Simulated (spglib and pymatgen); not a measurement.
**V3O5 in C2/c**

Space group C2/c (No. 15); a = 10.049 Å, b = 4.983 Å, c = 7.021 Å, α = γ = 90.00°, β = 112.15°

| atom | site | symmetry | x | y | z |
|---|---|---|---|---|---|
| V | 8f | 1 | 0.1293 | 0.0048 | 0.7199 |
| V | 4b | -1 | 0.0000 | 0.5000 | 0.0000 |
| O | 8f | 1 | 0.3068 | 0.1497 | 0.3379 |
| O | 8f | 1 | 0.4191 | 0.3416 | 0.0558 |
| O | 4e | 2 | 0.0000 | 0.3056 | 0.2500 |

Q: Expand the sites to the full conventional cell.

A: 32 atoms, in fractional coordinates:

```json
[
 {"atom": "V", "x": "0.1293", "y": "0.0048", "z": "0.7199"},
 {"atom": "V", "x": "0.1293", "y": "0.9952", "z": "0.2199"},
 {"atom": "V", "x": "0.3707", "y": "0.4952", "z": "0.2801"},
 {"atom": "V", "x": "0.3707", "y": "0.5048", "z": "0.7801"},
 {"atom": "V", "x": "0.6293", "y": "0.4952", "z": "0.2199"},
 {"atom": "V", "x": "0.6293", "y": "0.5048", "z": "0.7199"},
 {"atom": "V", "x": "0.8707", "y": "0.0048", "z": "0.7801"},
 {"atom": "V", "x": "0.8707", "y": "0.9952", "z": "0.2801"},
 {"atom": "V", "x": "0.0000", "y": "0.5000", "z": "0.0000"},
 {"atom": "V", "x": "0.0000", "y": "0.5000", "z": "0.5000"},
 {"atom": "V", "x": "0.5000", "y": "0.0000", "z": "0.0000"},
 {"atom": "V", "x": "0.5000", "y": "0.0000", "z": "0.5000"},
 {"atom": "O", "x": "0.1932", "y": "0.3503", "z": "0.6621"},
 {"atom": "O", "x": "0.1932", "y": "0.6497", "z": "0.1621"},
 {"atom": "O", "x": "0.3068", "y": "0.1497", "z": "0.3379"},
 {"atom": "O", "x": "0.3068", "y": "0.8503", "z": "0.8379"},
 {"atom": "O", "x": "0.6932", "y": "0.1497", "z": "0.1621"},
 {"atom": "O", "x": "0.6932", "y": "0.8503", "z": "0.6621"},
 {"atom": "O", "x": "0.8068", "y": "0.3503", "z": "0.8379"},
 {"atom": "O", "x": "0.8068", "y": "0.6497", "z": "0.3379"},
 {"atom": "O", "x": "0.0809", "y": "0.1584", "z": "0.9442"},
 {"atom": "O", "x": "0.0809", "y": "0.8416", "z": "0.4442"},
 {"atom": "O", "x": "0.4191", "y": "0.3416", "z": "0.0558"},
 {"atom": "O", "x": "0.4191", "y": "0.6584", "z": "0.5558"},
 {"atom": "O", "x": "0.5809", "y": "0.3416", "z": "0.4442"},
 {"atom": "O", "x": "0.5809", "y": "0.6584", "z": "0.9442"},
 {"atom": "O", "x": "0.9191", "y": "0.1584", "z": "0.5558"},
 {"atom": "O", "x": "0.9191", "y": "0.8416", "z": "0.0558"},
 {"atom": "O", "x": "0.0000", "y": "0.3056", "z": "0.2500"},
 {"atom": "O", "x": "0.0000", "y": "0.6944", "z": "0.7500"},
 {"atom": "O", "x": "0.5000", "y": "0.1944", "z": "0.7500"},
 {"atom": "O", "x": "0.5000", "y": "0.8056", "z": "0.2500"}
]
```

Coordinates from mp-30987 of the Materials Project (computed, not measured). By spglib and pymatgen, symprec 0.01 Å.
